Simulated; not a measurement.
Consider the energy of one form of ZrPbO3 over another. The value is E(A) − E(B), in meV per atom.

A: ZrPbO3 (Pbam), 40 atoms in the cell, strained: lattice held at the given values, k-point mesh 4×2×3 on the run's own vectors.
```
CELL_PARAMETERS angstrom
      5.65867     0.00000     0.00000
      0.00000    11.31177     0.00000
      0.00000     0.00000     7.90507
ATOMIC_POSITIONS crystal
  Pb 0.75539 0.12660 0.00000
  Pb 0.24461 0.87340 0.00000
  Pb 0.25539 0.37340 0.00000
  Pb 0.74461 0.62660 0.00000
  Pb 0.74548 0.12035 0.50000
  Pb 0.25452 0.87965 0.50000
  Pb 0.24548 0.37965 0.50000
  Pb 0.75452 0.62035 0.50000
  Zr 0.25554 0.12521 0.24939
  Zr 0.74446 0.87479 0.24939
  Zr 0.75554 0.37479 0.75061
  Zr 0.24446 0.62521 0.75061
  Zr 0.74446 0.87479 0.75061
  Zr 0.25554 0.12521 0.75061
  Zr 0.24446 0.62521 0.24939
  Zr 0.75554 0.37479 0.24939
  O  0.30552 0.08396 0.00000
  O  0.69448 0.91604 0.00000
  O  0.80552 0.41604 0.00000
  O  0.19448 0.58396 0.00000
  O  0.25843 0.16591 0.50000
  O  0.74157 0.83409 0.50000
  O  0.75843 0.33409 0.50000
  O  0.24157 0.66591 0.50000
  O  0.04181 0.26469 0.20830
  O  0.95819 0.73531 0.20830
  O  0.54181 0.23531 0.79170
  O  0.45819 0.76469 0.79170
  O  0.95819 0.73531 0.79170
  O  0.04181 0.26469 0.79170
  O  0.45819 0.76469 0.20830
  O  0.54181 0.23531 0.20830
  O  0.50000 0.00000 0.31390
  O  0.00000 0.50000 0.68610
  O  0.50000 0.00000 0.68610
  O  0.00000 0.50000 0.31390
  O  0.00000 0.00000 0.27453
  O  0.50000 0.50000 0.72547
  O  0.00000 0.00000 0.72547
  O  0.50000 0.50000 0.27453
```

B: ZrPbO3 (R3c), 10 atoms in the cell, strained: lattice held at the given values; this is a structure built by hand that this text hasn't matched to a measured one, k-point mesh 7×7×7 on the run's own vectors.
```xyz
10
Lattice="5.7849 0.0000 0.0000 3.1750 4.8358 0.0000 3.1750 1.7136 4.5220" Properties=species:S:1:pos:R:3 pbc="T T T"
Pb     3.3456     1.8057     1.2467
Pb     9.4131     5.0803     3.5077
Zr     0.1735     0.0936     0.0647
Zr     6.2410     3.3683     2.3256
O      5.9315     1.5140     1.4548
O      4.8411     3.9172     0.9002
O      4.5211     2.8229     3.3440
O      7.7336     3.7910     1.0830
O      6.2141     5.1716     3.1612
O      7.4135     2.5662     3.7158
```

Plane-wave PAW calculations with the program, its default PAW set, cutoff 420 eV, 500 eV for r2SCAN. The structures are at rest with PBE, within the held lattices; other levels are single points on them. HSE06 runs on coarser k-point meshes, mended by the PBE difference between the two meshes. Neutral cells; Fermi-Dirac smearing of at most 0.05 eV in the solids, energies taken to zero width. The lattices are those relaxed with PBE or held as stated, so at other levels the solids can be strained, which adds to the spread. Larger cells are relaxed from a start prepared with the learned potential CHGNet, on a coarser mesh till forces fall under 0.03 eV/Å, which some starts already meet. A dispersion term (D3(BJ), or D4 for r2SCAN) was computed beside these levels and is taken off wherever the name lacks it. The PAW files were made for PBE and serve at the other functionals too. Space groups of crystals are read within 0.01 Å. Nuclei at rest; no vibrational terms. Cells are local rest points, mostly with their start's symmetry. Spin-orbit coupling is left out. No phonons were computed, so the higher form may be unstable once its symmetry is let go.

### Question
What is the computed value (PBE)?

### Answer
-47 meV/atom for A less B, so ZrPbO3 (Pbam) (A) lies lower.

### Question
List the value at the remaining levels and say how far they part.

### Answer
| Method | value (meV/atom) | less PBE |
|---|---|---|
| r2SCAN | -48 | -1 |
| HSE06 | -45 | 2 |

The levels shown span only 3 meV/atom, too little to tell them apart.
